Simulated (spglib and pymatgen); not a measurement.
Here is the system:

```xyz
39
Lattice="4.8142 -5.1454 0.0000 4.8142 5.1454 0.0000 -0.9629 0.0000 9.5710" Properties=species:S:1:pos:R:3 pbc="T T T"
Na     2.7981     0.0000     8.4876
Na     0.3176     0.0000     5.6861
Na     5.8756     0.0000     1.1064
Ta     7.7848     0.0000     8.6101
Ta     3.4505     0.0000     3.7930
Ta     5.2324     0.0000     5.7770
Ta     0.8775     0.0000     0.9820
Ta     5.6138     2.2352     3.6418
Ta     5.6138    -2.2352     3.6418
Ta     5.0440    -2.8917     8.4914
Ta     5.0440     2.8917     8.4914
Ta     3.6274    -2.8989     1.0968
Ta     3.6274     2.8989     1.0968
Ta     3.0661     2.2496     5.9197
Ta     3.0661    -2.2496     5.9197
O      1.6553    -1.6795     7.1763
O      1.6553     1.6795     7.1763
O      6.9865    -1.7299     2.3621
O      6.9865     1.7299     2.3621
O      4.3372     3.1840     4.7893
O      4.3372    -3.1840     4.7893
O      4.8157    -1.7639     0.0038
O      4.8157     1.7639     0.0038
O      3.6435    -3.7459     7.3103
O      3.6435     3.7459     7.3103
O      4.1526     1.3903     2.5373
O      4.1526    -1.3903     2.5373
O      6.5367    -1.4171     5.2439
O      6.5367     1.4171     5.2439
O      2.2369    -1.3882     0.3991
O      2.2369     1.3882     0.3991
O      5.0464    -3.7232     2.2473
O      5.0464     3.7232     2.2473
O      4.5082     1.3903     7.0414
O      4.5082    -1.3903     7.0414
O      2.1118    -1.3924     4.3519
O      2.1118     1.3924     4.3519
O      6.4349    -1.3975     9.1652
O      6.4349     1.3975     9.1652
```

Task: What is the symmetry of this crystal? Give space group, standard cell and sites.

Result: Monoclinic, point group m, Pearson symbol mS78; the primitive cell holds 39 atoms. Sites, in one of the equivalent choices of origin:

Space group Cm (No. 8); a = 9.6283 Å, b = 10.2909 Å, c = 9.6193 Å, α = γ = 90.00°, β = 95.74°

```
atom  site  symmetry       x       y       z
----  ----  --------  ------  ------  ------
Na      2a         m  0.3793  0.0000  0.8868
Na      2a         m  0.0924  0.0000  0.5941
Na      2a         m  0.1218  0.5000  0.1156
Ta      2a         m  0.3985  0.5000  0.8996
Ta      2a         m  0.3980  0.0000  0.3963
Ta      2a         m  0.1038  0.5000  0.6036
Ta      2a         m  0.1014  0.0000  0.1026
Ta      4b         1  0.1211  0.2828  0.3805
Ta      4b         1  0.1126  0.2190  0.8872
Ta      4b         1  0.3882  0.2817  0.1146
Ta      4b         1  0.3803  0.2186  0.6185
O       4b         1  0.2469  0.1632  0.7498
O       4b         1  0.2503  0.3319  0.2468
O       4b         1  0.0005  0.1906  0.5004
O       4b         1  0.0002  0.3286  0.0004
O       4b         1  0.4548  0.3640  0.7638
O       4b         1  0.4578  0.1351  0.2651
O       4b         1  0.2337  0.3623  0.5479
O       4b         1  0.2365  0.1349  0.0417
O       4b         1  0.0476  0.1382  0.2348
O       4b         1  0.0418  0.3649  0.7357
O       4b         1  0.2648  0.1353  0.4547
O       4b         1  0.2641  0.3642  0.9576
```

Structure: Materials Project mp-1220959, relaxed with DFT. Analysis: spglib and pymatgen, 0.01 Å.
